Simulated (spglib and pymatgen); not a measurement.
**ZrTi3As2 in I4mm**

Space group I4mm (No. 107); a = b = 3.727 Å, c = 14.597 Å, α = β = γ = 90.00°

```tsv
atom	site	symmetry	x	y	z
Zr	2a	4mm	0.0000	0.0000	0.6813
Ti	4b	2mm.	0.0000	0.5000	0.4982
Ti	2a	4mm	0.0000	0.0000	0.3227
As	2a	4mm	0.0000	0.0000	0.8672
As	2a	4mm	0.0000	0.0000	0.1324
```

### Question
How many optical modes are there at Γ, of which symmetry, and which show in IR and Raman spectra?

### Answer
Point group 4mm, 6 atoms in the primitive cell, 18 modes. Γ = 5A1 + B1 + 6E. Acoustic: A1 + E. IR active: 4A1 + 5E. Raman active: 4A1 + B1 + 5E. Silent: none. (Labels as in phonopy's character tables, standard setting.)

Structure: Materials Project mp-1215208, relaxed with DFT. Analysis: spglib and pymatgen, 0.01 Å.
